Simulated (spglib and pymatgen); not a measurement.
Space group Fm-3m (No. 225); a = 7.079 Å, b = 7.079 Å, c = 7.079 Å, α = 90.00°, β = 90.00°, γ = 90.00°

```
atom  site  symmetry       x       y       z
----  ----  --------  ------  ------  ------
Na      4a      m-3m  0.0000  0.0000  0.0000
Cd      8c      -43m  0.2500  0.2500  0.2500
Cd      4b      m-3m  0.5000  0.5000  0.5000
```

### Question
Decompose the zone-centre vibrations into irreducible representations and say which are IR or Raman active.

### Answer
Point group m-3m, 4 atoms in the primitive cell, 12 modes. Γ = T2g + 3T1u. Acoustic: T1u. IR active: 2T1u. Raman active: T2g. Silent: none. (Labels as in phonopy's character tables, standard setting.)

Structure: Materials Project mp-865077, relaxed with DFT. (spglib and pymatgen; tolerance 0.01 Å.)
